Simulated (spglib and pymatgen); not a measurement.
Space group Pbcn (No. 60); a = 4.4747 Å, b = 11.2854 Å, c = 4.7596 Å, α = 90.00°, β = 90.00°, γ = 90.00°

```tsv
atom	site	symmetry	x	y	z
Ta	4c	.2.	0.0000	0.1682	0.2500
Al	4c	.2.	0.0000	0.4351	0.2500
O	8d	1	0.2676	0.0572	0.0767
O	8d	1	0.2258	0.3130	0.0813
```

The cell is strained by +2 % along [001]; perpendicular directions and fractional coordinates are kept.

Question: Give the symmetry of the changed crystal and its independent sites.

Answer: Orthorhombic, point group mmm (order 8, from 8), Pearson symbol oP24. Geometry alone; nothing is said of energy. Sites in one of the equivalent settings:

Space group Pbcn (No. 60); a = 4.475 Å, b = 11.285 Å, c = 4.855 Å, α = β = γ = 90.00°

| atom | site | symmetry | x | y | z |
|---|---|---|---|---|---|
| Ta | 4c | .2. | 0.0000 | 0.1682 | 0.2500 |
| Al | 4c | .2. | 0.0000 | 0.4351 | 0.2500 |
| O | 8d | 1 | 0.2676 | 0.0572 | 0.0767 |
| O | 8d | 1 | 0.2258 | 0.3130 | 0.0813 |

Coordinates from mp-8898 of the Materials Project (computed, not measured). Worked out with spglib and pymatgen to 0.01 Å.
